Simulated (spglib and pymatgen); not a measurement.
# Ba4Cl6O structure problem

Space group P6₃mc (No. 186); a = 10.063 Å, b = 10.063 Å, c = 7.638 Å, α = 90.00°, β = 90.00°, γ = 120.00°

```
atom  site  symmetry       x       y       z
----  ----  --------  ------  ------  ------
Ba      2b       3m.  0.3333  0.6667  0.4297
Ba      6c       .m.  0.3907  0.1953  0.4955
Cl      6c       .m.  0.5299  0.0597  0.2106
Cl      6c       .m.  0.1453  0.2906  0.3930
O       2b       3m.  0.3333  0.6667  0.0983
```

Compute the powder pattern for neutron radiation (λ = 1.5401 Å).

Simulated powder pattern, neutron, λ = 1.5401 Å (kinematic, ideal powder, no thermal factors, coherent scattering alone; the 30 strongest lines at most, above 1 %, up to 2θ = 90°):

```
2θ (°)  d (Å)  I/Imax (%)                    hkl
------  -----  ----------  ---------------------
23.48   3.785          14             (2 0 -2 1)
25.43   3.498          23             (1 0 -1 2)
29.50   3.025          80             (2 1 -3 1)
31.10   2.872         100             (2 0 -2 2)
32.95   2.715          38             (3 0 -3 1)
35.65   2.516          83             (2 2 -4 0)
36.73   2.444          20             (1 0 -1 3)
41.01   2.198          23             (2 0 -2 3)
46.92   1.934          14             (3 2 -5 1)
47.43   1.915          23             (3 0 -3 3)
48.02   1.892          19             (4 0 -4 2)
49.33   1.845          20             (4 1 -5 1)
51.54   1.771          32             (3 2 -5 2)
52.24   1.749          15             (2 0 -2 4)
53.90   1.699          41             (5 0 -5 1)
58.64   1.572          40             (3 2 -5 3)
60.72   1.524          18             (4 1 -5 3)
60.83   1.521          14             (2 2 -4 4)
64.57   1.442          24             (2 0 -2 5)
66.30   1.408          31             (4 3 -7 1)
67.51   1.386          16             (2 1 -3 5)
67.79   1.381          24             (3 2 -5 4)
68.25   1.373          38             (5 2 -7 1)
77.99   1.224          40             (5 2 -7 3)
81.17   1.184          37  (5 3 -8 2)+(7 0 -7 2)
83.69   1.154          19             (7 1 -8 0)
84.18   1.149          21             (5 0 -5 5)
85.36   1.136          12             (2 2 -4 6)
86.87   1.120          13             (4 2 -6 5)
87.03   1.118          20  (7 0 -7 3)+(5 3 -8 3)
```

Coordinates from mp-23063 of the Materials Project (computed, not measured). Worked out with spglib and pymatgen to 0.01 Å.
